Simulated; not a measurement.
## CaSiBH (built on the sites of a database entry of CaAlSiH): from the cell to its phonons

Task: relax CaSiBH (built on the sites of a database entry of CaAlSiH), then find its harmonic phonons.

Calculated with an electronic-structure code; DFT PBEsol, scalar-relativistic, plane waves, PAW.

The structure was built from a prototype and need not be the compound's stable phase.

## (1) Starting point

Symmetry: P3m1, No. 156, trigonal system. The conventional cell has a = 3.984 Å, b = 3.984 Å, c = 4.518 Å, α = 90.00°, β = 90.00°, γ = 120.00°. Nearest to Ca lie 3 H at 2.33 Å and 3 Si at 3.02 Å and 3 B at 3.09 Å. B has 2 H at 1.69 to 2.83 Å and 3 Si at 2.35 Å and 3 Ca at 3.09 Å nearest. Nearest to Si lie 3 B at 2.35 Å and 3 Ca at 3.02 Å. Nearest to H lie 1 B at 1.69 Å and 3 Ca at 2.33 Å. Farther neighbours are not listed.

## (2) Rough relaxation

The start is far from rest, so a relaxation with loose tolerances brings it close first.

Contents of input.yaml:

```yaml
crystal:
  lattice:
    - [3.98396, 0.0, 0.0]
    - [-1.99198, 3.45021, 0.0]
    - [0.0, 0.0, 4.51756]
  atoms:
    - { symbol: Ca, position: [0.0, 0.0, 0.999921] }
    - { symbol: B, position: [0.66666667, 0.33333333, 0.457112] }
    - { symbol: Si, position: [0.33333333, 0.66666667, 0.565892] }
    - { symbol: H, position: [0.66666667, 0.33333333, 0.083775] }
kpoints:
  mp_grid: { grid: [6, 6, 4] }
hamiltonian:
  xc: pbesol
scf:
  occupations: { method: gaussian, width: 0.1 }
output:
  forces: true
  stress: true
  eigenvalues: true
relax:
  adjacent_minimum: "off"
  f_tol: 0.05
  max_steps: 80
  cell: { stress_tol: 0.5 }
```

On the command line:

```bash
$ dft run input.yaml --threads 4 --pin off --max-ram 7168MiB --backend cpu --events-out ev --progress --plain --runs-dir out
```

Numbers of over 12 decimals in the logs are rounded to 6 here.

Log:

```text
The last accepted step is kept in <dir> (removed where the run ends without a failure and the disk answers)
Engine: dft, aarch64-unknown-linux-gnu
Pseudopotentials: kind: paw
Pseudopotential: Ca, paw, valence charge 10, recommended cutoff 420 eV (normal), Ca.paw
Pseudopotential: B, paw, valence charge 3, recommended cutoff 420 eV (normal), B.paw
[...]
cell:  # Å, volume = 50.0885 Å³
    - [3.592134, 0, 0]
    - [-1.796067, 3.110879, 0]
    - [0, 0, 4.482312]
  atoms:
    - { symbol: Ca, position: [-6.476300983873252e-17, 2.775557571902649e-17, 1.016612] }
    - { symbol: B, position: [0.666667, 0.333333, 0.420580] }
    - { symbol: Si, position: [0.333333, 0.666667, 0.535583] }
    - { symbol: H, position: [0.666667, 0.333333, 0.133926] }
[key lines of the parts left out:]
SCF converged after 4 iterations
Free energy (F): -2584.958598 eV
Fermi energy:    9.061242 eV
P = ⅓ Tr σ = -0.0367 GPa (-0.367 kbar)
```

The job ended after 5.6 s (4 threads of Arm Neoverse V2, shared host; peak memory 0.35 GiB; 18 s of CPU time).

Relaxation path:

```csv
step,energy less that of the first step (eV),largest force component (eV/Å),pressure (GPa),volume (Å³)
1,0.0000,1.5321,-15.68,62.10
2,-0.9962,1.2995,-9.97,55.01
3,-1.1370,3.1844,3.05,49.76
4,-1.3211,0.2909,1.03,49.99
5,-1.3404,0.3576,-0.82,50.36
6,-1.3522,0.0547,0.05,49.99
7,-1.3525,0.0289,0.01,50.09
8*,-1.3499,0.0278,-0.04,50.09
```

Relaxation steps marked * repeat the geometry before them on a plane-wave basis chosen anew for their cell, so energy and pressure can jump there.

Forces are held to the 6 operations that the run works with; a distortion that breaks them can't arise in this run.

```csv
"conventional cell, symmetrised",before,after,change
a (Å),3.984,3.592,-9.8 %
b (Å),3.984,3.592,-9.8 %
c (Å),4.518,4.482,-0.8 %
volume (Å³/atom),15.52,12.52,-19.3 %
```

The atoms that moved most (Å, as changes of fractional coordinates times the final cell):

```csv
atom,dx,dy,dz,length
H4,0.000,0.000,0.225,0.225
B2,0.000,0.000,-0.164,0.164
Si3,0.000,0.000,-0.136,0.136
Ca1,0.000,0.000,0.075,0.075
```

The relaxed structure:

```xyz
4
Lattice="3.5921 0.0000 0.0000 -1.7961 3.1109 0.0000 0.0000 0.0000 4.4823" Properties=species:S:1:pos:R:3 pbc="T T T"
Ca    0.0000    0.0000    4.5568
B     1.7961    1.0370    1.8852
Si    0.0000    2.0739    2.4006
H     1.7961    1.0370    0.6003
```

A gap read on the k-mesh alone can miss the band edges.

This step gave:

```
pressure           : -0.03673 GPa
volume per atom    : 12.52 Å³
gap on the k-mesh  : 0.1261 eV
direct gap on mesh : 1.329 eV
```

In this step the volume went from 15.52 to 12.52 Å³/atom.

## (3) Relaxation

Harmonic phonons are second derivatives at a point where the forces vanish, and they are wanted at zero stress, so atoms and cell are relaxed first.

Contents of input.yaml:

```yaml
crystal:
  lattice:
    - [3.5921337845, 0.0, 0.0]
    - [-1.7960668923, 3.1108791112, 0.0]
    - [0.0, 0.0, 4.4823118941]
  atoms:
    - { symbol: Ca, position: [0.0, 0.0, 1.0166117911] }
    - { symbol: B, position: [0.6666666667, 0.3333333333, 0.420579538] }
    - { symbol: Si, position: [0.3333333333, 0.6666666667, 0.5355825313] }
    - { symbol: H, position: [0.6666666667, 0.3333333333, 0.1339261396] }
kpoints:
  mp_grid: { grid: [12, 12, 8] }
hamiltonian:
  xc: pbesol
scf:
  occupations: { method: gaussian, width: 0.01 }
output:
  forces: true
  stress: true
  eigenvalues: true
relax:
  adjacent_minimum: "off"
  f_tol: 0.005
  max_steps: 80
  cell: { stress_tol: 0.05 }
```

Log:

```text
[...]
Crystal: 4 atoms, lattice volume = 50.088 Å³
Basis set: ecut = 420 eV, 987 PW (Γ), exchange–correlation on 50×50×60 points (8 copies of the dense FFT grid, shifted against one another)
Bands: 13, of which v1, the nominal top of the filled ones, is band 9 counted from 1 (8 counted from 0)
Symmetry: 6 space group operations
[...]
k-points: 131 of 1152 (time reversal used)
[...]
cell:  # Å, volume = 50.1861 Å³
    - [3.589042, 2.8842646494247437e-11, 0]
    - [-1.794521, 3.108202, 0]
    - [0, 0, 4.498788]
  atoms:
    - { symbol: Ca, position: [-3.2381504885438934e-17, -1.8503717076008887e-17, 1.017634] }
    - { symbol: B, position: [0.666667, 0.333333, 0.419388] }
    - { symbol: Si, position: [0.333333, 0.666667, 0.535713] }
    - { symbol: H, position: [0.666667, 0.333333, 0.133965] }
[key lines of the parts left out:]
SCF converged after 4 iterations
Free energy (F): -2584.962248 eV
Fermi energy:    9.060361 eV
P = ⅓ Tr σ = 0.0094 GPa (0.094 kbar)
```

Run time: 10 s. Hardware: 4 threads; peak memory 0.44 GiB; 39 s of CPU time.

Step by step:

```csv
step,energy less that of the first step (eV),largest force component (eV/Å),pressure (GPa),volume (Å³)
1,0.0000,0.0439,0.03,50.09
2,-0.0002,0.0094,-0.03,50.23
3,-0.0003,0.0092,0.01,50.19
4,-0.0003,0.0042,0.01,50.19
5*,-0.0003,0.0040,0.01,50.19
```

Relaxation steps marked * repeat the geometry before them on a plane-wave basis chosen anew for their cell, so energy and pressure can jump there.

Forces are held to the 6 operations that the run works with; a distortion that breaks them can't arise in this run.

```csv
"conventional cell, symmetrised",before,after,change
a (Å),3.592,3.589,-0.1 %
b (Å),3.592,3.589,-0.1 %
c (Å),4.482,4.499,+0.4 %
volume (Å³/atom),12.52,12.55,+0.2 %
```

The relaxed structure:

```cif
data_structure
_symmetry_space_group_name_H-M 'P 1'
_symmetry_Int_Tables_number 1
_cell_length_a 3.5890
_cell_length_b 3.5890
_cell_length_c 4.4988
_cell_angle_alpha 90.000
_cell_angle_beta 90.000
_cell_angle_gamma 120.000
_cell_volume 50.19
loop_
_atom_site_label
_atom_site_type_symbol
_atom_site_fract_x
_atom_site_fract_y
_atom_site_fract_z
_atom_site_occupancy
Ca1 Ca 0.00000 0.00000 0.01763 1
B2 B 0.66667 0.33333 0.41939 1
Si3 Si 0.33333 0.66667 0.53571 1
H4 H 0.66667 0.33333 0.13396 1
```

This step gave:

```
pressure           : 0.009416 GPa
gap on the k-mesh  : 0.1785 eV
volume per atom    : 12.55 Å³
direct gap on mesh : 1.371 eV
```

In this step the volume went from 12.52 to 12.55 Å³/atom.

## (4) Tight relaxation

Phonons need a cell at rest on their own settings, so the relaxation is repeated with tight tolerances on forces and stress, using the mesh and the filling of the phonon run that follows.

input.yaml, the sections that differ from step 3:

```yaml
crystal:
  lattice:
    - [3.5890422237, 0.0, 0.0]
    - [-1.7945211119, 3.108201741, 0.0]
    - [0.0, 0.0, 4.4987879657]
  atoms:
    - { symbol: Ca, position: [0.0, 0.0, 1.0176341068] }
    - { symbol: B, position: [0.6666666667, 0.3333333333, 0.4193882244] }
    - { symbol: Si, position: [0.3333333333, 0.6666666667, 0.5357128322] }
    - { symbol: H, position: [0.6666666667, 0.3333333333, 0.1339648365] }
relax:
  adjacent_minimum: "off"
  f_tol: 0.001
  max_steps: 60
  cell: { stress_tol: 0.01 }
# kpoints, hamiltonian, scf, output: as in step 3
```

Log:

```text
[...]
Crystal: 4 atoms, lattice volume = 50.186 Å³
Basis set: ecut = 420 eV, 981 PW (Γ), exchange–correlation on 48×48×64 points (8 copies of the dense FFT grid, shifted against one another)
Bands: 13, of which v1, the nominal top of the filled ones, is band 9 counted from 1 (8 counted from 0)
Symmetry: 6 space group operations
[...]
k-points: 131 of 1152 (time reversal used)
[...]
--- Relaxed structure (4 steps of the walk, 4 accepted, 2 SCFs on fresh bases) ---
[...]
cell:  # Å, volume = 50.1908 Å³
    - [3.589342, 2.8869909397268897e-11, 0]
    - [-1.794671, 3.108461, 0]
    - [0, 0, 4.498456]
  atoms:
[...]
- { symbol: B, position: [0.666667, 0.333333, 0.419347] }
    - { symbol: Si, position: [0.333333, 0.666667, 0.535730] }
    - { symbol: H, position: [0.666667, 0.333333, 0.133966] }
[key lines of the parts left out:]
SCF converged after 6 iterations
Free energy (F): -2584.962250 eV
Fermi energy:    9.059023 eV
P = ⅓ Tr σ = 0.0008 GPa (0.008 kbar)
```

Run time: 13 s. Hardware: 4 threads; peak memory 0.44 GiB; 47 s of CPU time.

Little changed from the start: no atom moved by 0.005 Å and no cell edge by 0.1 %.

This step gave:

| Property | Result |
| --- | --- |
| pressure | 8.28e-4 GPa |
| gap on the k-mesh | 0.1793 eV |

The largest force component left is 0.32 meV/Å and the pressure is 0.001 GPa, within the tolerances set. The cell now holds 12.55 Å³/atom.

## (5) Linear response at the zone centre

The zone centre comes first: it holds the modes that light can see, as far as symmetry allows. No field response is asked.

input.yaml, the sections that differ from step 4:

```yaml
crystal:
  lattice:
    - [3.5893421526, 0.0, 0.0]
    - [-1.7946710763, 3.108461487, 0.0]
    - [0.0, 0.0, 4.498455722]
  atoms:
    - { symbol: Ca, position: [0.0, 0.0, 1.0176578133] }
    - { symbol: B, position: [0.6666666667, 0.3333333333, 0.4193465857] }
    - { symbol: Si, position: [0.3333333333, 0.6666666667, 0.5357300161] }
    - { symbol: H, position: [0.6666666667, 0.3333333333, 0.1339655848] }
output:
  eigenvalues: true
phonons:
  method: dfpt
# kpoints, hamiltonian, scf: as in step 4
# relax: removed
```

Log:

```text
[...]
Crystal: 4 atoms, lattice volume = 50.191 Å³
Basis set: ecut = 420 eV, 981 PW (Γ), exchange–correlation on 48×48×64 points (8 copies of the dense FFT grid, shifted against one another)
Bands: 13, of which v1, the nominal top of the filled ones, is band 9 counted from 1 (8 counted from 0)
Symmetry: 6 space group operations
k-points: 320 of 1152 (irreducible under 2 space group operations, time reversal used)
[...]
SCF iter   1: F=—  HF=-2584.969291 eV  |F-HF|=—  |Δ(HF+E_count)|=         —  Δρ=5.85e-3  dr2=2.42e-2  ethr=1.77e-3  ⟨swp⟩=7.3  Hψ=30635  notcnv=0
[...]
SCF iter   9: F=-2584.962250 eV  HF=-2584.962250 eV  |F-HF|=3.64e-12  |Δ(HF+E_count)|=  2.56e-10  Δρ=1.17e-7  dr2=8.60e-12  ethr=1.00e-12  ⟨swp⟩=4.0  Hψ=19883  notcnv=0
SCF 1 converged in 9 iterations: F = -2584.962250 eV  dr2 = 8.60e-12
[...]
DFPT response loops at Γ: preconditioner auto → Resta (q_TF=auto, 2.300 Å⁻¹)  ε∞=18.3 (no band partly filled); β = 1.00, the filter's whole step (`scf.mixing.beta` (0.50) is not read by the response loops at its default; to damp them type it under 1.00, their step now; it binds the ground state too); Broyden in place of MSR1
SCF converged after 9 iterations
Free energy (F): -2584.962250 eV
[...]
Internal energy: -2584.962250 eV  (E = F + TS)
E sigma→0 (E₀):  -2584.962250 eV
Fermi energy:    9.059023 eV
[...]
--- Band table (eV; the first three rows and the last of 320) ---
  k-point 0: bands = [... 5 lower, 2.6659, 6.8067, 7.6695, 7.6695, 10.9589, 12.3983, 12.3983, 13.1144]
  k-point 1: bands = [... 5 lower, 2.3880, 7.1325, 7.7155, 7.7155, 11.0081, 12.0162, 12.0162, 12.8182]
  k-point 2: bands = [... 5 lower, 1.7888, 7.8350, 7.8350, 7.8684, 11.1333, 11.4854, 11.4854, 12.3528]
  k-point 319: bands = [... 5 lower, 1.6798, 3.8632, 4.9438, 6.9855, 11.7330, 12.5570, 12.8244, 13.5260]
--- Phonons (Γ-DFPT): 8 representative perturbations + reference, on 320 of 1152 k-points (Σ response iterations 24) ---
  k mesh reduced under 2 symmetry operations, with k and −k counted as one. Each operation leaves every solved perturbation unchanged. A smaller set is not used because it would not reduce the number of displacements times k-points to solve
  ASR residual: 3.880e-5 → 0.000e0 eV/Å²; symmetrization residual: 3.367e-7 eV/Å²
  ASR residual per site (eV/Å²): 1.90e-5 9.87e-6 3.88e-5 2.12e-5
  Γ frequencies (cm⁻¹): 0.00 0.00 0.00 240.88 240.88 247.77 444.02 602.78 602.78 1139.16 1139.16 1885.94
  non-analytic LO–TO correction: not included (Born effective charges unavailable; polar crystals: no LO–TO splitting at Γ)
```

The job ended after 30 s (4 threads; peak memory 0.92 GiB; 1.9 min of CPU time).

In the SCF lines HF is the Harris–Foulkes energy and dr2 the Hartree energy of the density residual, in eV; the loop may stop once dr2 is under the threshold and the program's other checks hold. Hψ counts applications of the Hamiltonian.

Numbers from this step:

```
sum-rule residual before enforcement                    : 3.88e-5 eV/Å²
point group                                             : 3m
highest optical mode at the zone centre (no LO-TO term) : 1886 cm⁻¹
lowest optical zone-centre mode                         : 240.9 cm⁻¹
```

Without the LO-TO term. Patterns of degenerate modes are one choice out of their space. Modes at Γ, with each element's share of the kinetic energy:

```csv
mode,frequency (cm⁻¹),symmetry,Ca %,B %,Si %,H %
1,0.0,acoustic,50,14,35,1
2,0.0,acoustic,50,14,35,1
3,0.0,acoustic,50,14,35,1
4,240.9,E,49,11,40,0
5,240.9,E,49,11,40,0
6,247.8,A1,49,23,26,2
7,444.0,A1,1,57,39,4
8,602.8,E,0,75,25,0
9,602.8,E,0,75,25,0
10,1139.2,E,1,0,0,99
11,1139.2,E,1,0,0,99
12,1885.9,A1,0,7,0,93
```

Displacements in mode 5 (240.9 cm⁻¹), the largest set to 1:
```
Ca1  0.93  0.04  0.00
B2  -0.85 -0.03  0.00
Si3 -1.00 -0.04  0.00
H4   0.14  0.01  0.00
```

Displacements in mode 9 (602.8 cm⁻¹), the largest set to 1:
```
Ca1 -0.02  0.00  0.00
B2   1.00  0.03  0.00
Si3 -0.36 -0.01  0.00
H4   0.13  0.00  0.00
```

Before it was imposed, the acoustic sum rule was missed by 3.9e-5 eV/Å². Small misses are needed for a sound result but don't prove that mesh and cutoff are converged. The lowest optical mode is real, 241 cm⁻¹.

(Continued in part 2 of 2.)

[Logs are printed without paths, hosts, clocks, repeated set-up lines and the standing remarks that a program may print on its own settings, such as how far it seeks lower states.]

[Hosts, paths, dates, database ids (printed as entryN), source tags and the programs' standing remarks are cut or masked in the printed files.]
